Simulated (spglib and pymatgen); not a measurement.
**BiPd in P6₃/mmc**

Space group P6₃/mmc (No. 194); a = b = 4.2808 Å, c = 5.6978 Å, α = β = 90.00°, γ = 120.00°

```json
[
 {"atom": "Bi", "site": "2c", "symmetry": "-6m2", "x": "0.3333", "y": "0.6667", "z": "0.2500"},
 {"atom": "Pd", "site": "2a", "symmetry": "-3m.", "x": "0.0000", "y": "0.0000", "z": "0.0000"}
]
```

How many optical modes are there at Γ, of which symmetry, and which show in IR and Raman spectra?

Point group 6/mmm, 4 atoms in the primitive cell, 12 modes. Γ = B1g + E2g + 2A2u + B2u + 2E1u + E2u. Acoustic: A2u + E1u. IR active: A2u + E1u. Raman active: E2g. Silent: B1g + B2u + E2u. (Labels as in phonopy's character tables, standard setting.)

Can this crystal be polar, piezoelectric or chiral, and how many independent tensor components has it?


* **Point group**: 6/mmm
* **Centre of inversion**: yes
* **Chiral (Sohncke) group**: no
* **Spontaneous polarisation**: forbidden
* **Dielectric tensor**: 2 independent; non-zero ε11, ε22, ε33
* **Piezoelectric tensor**: all zero
* **Elastic tensor**: 5 independent; non-zero C11, C12, C13, C22, C23, C33, C44, C55, C66

(Cartesian frame: a along x, b in the xy plane; Voigt indices.)

The structure is the DFT-relaxed one (GGA, GGA+U or r2SCAN) of Materials Project entry mp-1008488. By spglib and pymatgen, symprec 0.01 Å.
